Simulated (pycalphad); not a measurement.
## Effect of Cu content in Al-Li-Cu

CALPHAD calculation (pycalphad, COST 507 light-alloy database (1999)), 1 atm. The database dates from 1999; later assessments differ in places, in temperatures and in the compounds included. Amounts are mole fractions of atoms.

```csv
alloy,liquidus (°C),first solid,solidus (°C),phases at 347 °C
Al-0.2298Li-0.52Cu (wt.%),659,FCC_A1,646,FCC_A1 1.00
Al-0.2291Li-1.037Cu (wt.%),658,FCC_A1,632,"FCC_A1 1.00, ALCULI_TB under 0.01"
Al-0.2277Li-2.085Cu (wt.%),655,FCC_A1,605,"FCC_A1 0.98, ALCULI_TB 0.02"
Al-0.2263Li-3.12Cu (wt.%),653,FCC_A1,582,"FCC_A1 0.97, ALCULI_TB 0.03"
Al-0.225Li-4.12Cu (wt.%),650,FCC_A1,564,"FCC_A1 0.96, ALCULI_TB 0.04"
Al-0.2223Li-6.108Cu (wt.%),645,FCC_A1,542,"FCC_A1 0.93, ALCULI_TB 0.05, ALCU_THETA 0.02"
```

Database names, with the compositions (at.%) that they take in these runs: ALCULI_TB: Al 60 Cu 32 Li 8; ALCU_THETA: Al 67 Cu 32. FCC_A1 is fcc.
